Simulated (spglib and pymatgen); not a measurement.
This cell was written in a non-standard basis with a shifted origin.

```
CELL_PARAMETERS angstrom
     -1.95849    -6.74925    -2.14237
     -4.57191    -4.14082    -1.05947
      3.70957    10.46430    -2.58027
ATOMIC_POSITIONS crystal
  F  0.16880 0.37779 0.17455
  O  0.85370 0.69289 0.35945
  O  0.00641 0.92264 0.01216
  O  0.71365 0.21540 0.71940
  O  0.33119 0.83294 0.33694
  O  0.62395 0.54018 0.62970
  O  0.16880 0.37779 0.67455
  O  0.48390 0.06269 0.98965
  Ta 0.36663 0.17996 0.37238
  Ta 0.97097 0.57562 0.97672
  Ta 0.66880 0.87779 0.67455
```

Question: What is the symmetry of this crystal? Give space group, standard cell and sites.

Answer: Orthorhombic, point group mmm, Pearson symbol oS22; the primitive cell holds 11 atoms. Sites, in one of the equivalent choices of origin:

Space group Cmmm (No. 65); a = 6.448 Å, b = 10.729 Å, c = 3.848 Å, α = β = γ = 90.00°

```csv
atom,site,symmetry,x,y,z
Ta,2a,mmm,0.0000,0.0000,0.0000
Ta,4i,m2m,0.0000,0.3022,0.0000
O,8p,..m,0.1912,0.1464,0.0000
O,2d,mmm,0.5000,0.5000,0.5000
O,4j,m2m,0.5000,0.1849,0.5000
F,2b,mmm,0.0000,0.5000,0.0000
```

Coordinates from mp-753747 of the Materials Project (computed, not measured). (spglib and pymatgen; tolerance 0.01 Å.)
